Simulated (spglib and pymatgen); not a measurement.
Space group Fm-3m (No. 225); a = b = c = 11.0820 Å, α = β = γ = 90.00°

```csv
atom,site,symmetry,x,y,z
Rb,8c,-43m,0.2500,0.2500,0.2500
Li,4b,m-3m,0.5000,0.5000,0.5000
Tl,4a,m-3m,0.0000,0.0000,0.0000
Br,24e,4m.m,0.0000,0.0000,0.2515
```

List the strongest reflections for Cu Kα radiation (λ = 1.54184 Å).

Simulated powder pattern, Cu Kα, λ = 1.54184 Å (kinematic, ideal powder, no thermal factors, no anomalous dispersion; the 30 strongest lines at most, above 1 %, up to 2θ = 90°):

| 2θ (°) | I/Imax (%) | hkl |
|---|---|---|
| 13.84 | 46 | (111) |
| 16.00 | 28 | (200) |
| 22.70 | 29 | (220) |
| 26.68 | 33 | (311) |
| 27.89 | 55 | (222) |
| 32.31 | 100 | (400) |
| 35.30 | 17 | (331) |
| 36.25 | 15 | (420) |
| 39.85 | 14 | (422) |
| 42.38 | 13 | (511)+(333) |
| 46.35 | 72 | (440) |
| 48.60 | 13 | (531) |
| 49.34 | 8.1 | (442)+(600) |
| 52.20 | 6.5 | (620) |
| 54.28 | 4.9 | (533) |
| 54.96 | 23 | (622) |
| 57.63 | 25 | (444) |
| 59.58 | 7.1 | (711)+(551) |
| 60.22 | 3.6 | (640) |
| 62.74 | 7.5 | (642) |
| 64.60 | 9.2 | (731)+(553) |
| 67.63 | 12 | (800) |
| 70.01 | 4.7 | (644)+(820) |
| 72.35 | 3.7 | (822)+(660) |
| 74.09 | 4.5 | (751)+(555) |
| 74.67 | 9.0 | (662) |
| 76.96 | 32 | (840) |
| 78.66 | 5.1 | (753)+(911) |
| 85.94 | 25 | (844) |
| 87.60 | 4.2 | (771)+(933) |

Structure: Materials Project mp-1114027, relaxed with DFT. Worked out with spglib and pymatgen to 0.01 Å.
